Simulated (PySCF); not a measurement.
Gas-phase reaction: 2 SbH₃ → 2 Sb + 3 H₂

Method: PySCF energies plus ideal-gas RRHO corrections (1 bar). † marks an energy on the PBE0/def2-TZVP geometry and frequencies; other levels use their own. MP2 and CCSD(T) freeze the core. Open shells (unrestricted): Sb (multiplicity 4); the rest are closed-shell singlets. B3LYP is the form with VWN-RPA correlation. Sb: scalar-relativistic def2 core potential, no spin-orbit coupling. MP2 isn't extrapolated to the basis-set limit; its ΔH°(298 K) is 156.9 kJ in def2-SVP and 201.6 kJ in def2-TZVPP. CCSD(T) isn't extrapolated to the basis-set limit; its ΔH°(298 K) is 181.5 kJ in def2-SVP and 248.4 kJ in def2-TZVPP. The harmonic model lacks anharmonicity and excited electronic states, which grow with temperature; levels with a mode under 35 cm⁻¹ are left out.

```tsv
level	ΔE electronic, kJ	ΔH°(298 K), kJ	ΔS°(298 K), J/K	ΔG°(1200 K), kJ
B3LYP/def2-TZVP†	288	284	286	-78
CCSD(T)/def2-TZVPP†	252	248	286	-114
M06-2X/def2-TZVP†	118	114	286	-248
MP2/def2-TZVPP†	206	202	286	-161
PBE/def2-SVP	322	320	287	-42
PBE0/def2-QZVP†	291	287	286	-76
r2SCAN/def2-TZVP†	275	271	286	-92
```
ΔH° is lowest at M06-2X/def2-TZVP† and highest at PBE/def2-SVP. No reference value is set beside these.
